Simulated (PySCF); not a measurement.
Ge(H)2(Me)(OH) (CH6GeO), SMILES [CH3][GeH2][OH]. Atoms are numbered in the order given.

```xyz
9

Ge    -0.0984     0.3354     0.0867
C      1.6641    -0.5238     0.1227
O     -1.3389    -0.7879    -0.5667
H     -0.1301     1.5183    -0.8972
H     -0.5059     0.7923     1.5113
H      1.6631    -1.3900     0.8019
H      2.4259     0.1909     0.4720
H      1.9365    -0.8665    -0.8865
H     -1.5140    -1.5327     0.0225
```

Geometry: B3LYP-D3(BJ)/def2-SVP. One conformer was computed; it need not be the lowest.

Computed with PBE0/def2-TZVPD (PySCF).

Isolated molecule, no solvent.

```json
{
 "total_energy": "-2193.61959 hartree",
 "highest_occupied_level": "-8.16 eV",
 "lowest_empty_level": "-0.05 eV",
 "orbital_gap": "8.12 eV",
 "dipole_moment": "0.398 e·Å",
 "quadrupole, principal values (traceless, Buckingham form, about the centre of nuclear charge)": "-4.99, -0.62, 5.60 D·Å",
 "mean_static_polarisability": "50.0 bohr³ (7.40 Å³)",
 "polarisability_principal_values": "46.7, 48.2, 55.0 bohr³"
}
```
